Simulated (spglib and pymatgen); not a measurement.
Space group P-6m2 (No. 187); a = b = 4.147 Å, c = 3.990 Å, α = β = 90.00°, γ = 120.00°

```
atom  site  symmetry       x       y       z
----  ----  --------  ------  ------  ------
Sm      1a      -6m2  0.0000  0.0000  0.0000
P       1f      -6m2  0.6667  0.3333  0.5000
Pt      1d      -6m2  0.3333  0.6667  0.5000
```

Task: Compute the powder pattern for Cu Kα radiation (λ = 1.54184 Å).

Result: Simulated powder pattern, Cu Kα, λ = 1.54184 Å (kinematic, ideal powder, no thermal factors, no anomalous dispersion; the 30 strongest lines at most, above 1 %, up to 2θ = 90°):

```csv
2θ (°),I/Imax (%),hkl
22.28,3.1,(0001)
24.79,25,(1 0 -1 0)
33.57,100,(1 0 -1 1)
43.66,38,(1 1 -2 0)
45.46,11,(0002)
49.55,2.2,(1 1 -2 1)
50.85,3.9,(2 0 -2 0)
52.47,7.1,(1 0 -1 2)
56.17,23,(2 0 -2 1)
64.86,24,(1 1 -2 2)
69.22,3.2,(2 1 -3 0)
70.57,3.0,(2 0 -2 2)
73.73,21,(2 1 -3 1)
76.35,9.6,(1 0 -1 3)
80.18,6.6,(3 0 -3 0)
86.78,3.6,(2 1 -3 2)
```

Structure: Materials Project mp-10738, relaxed with DFT. (spglib and pymatgen; tolerance 0.01 Å.)
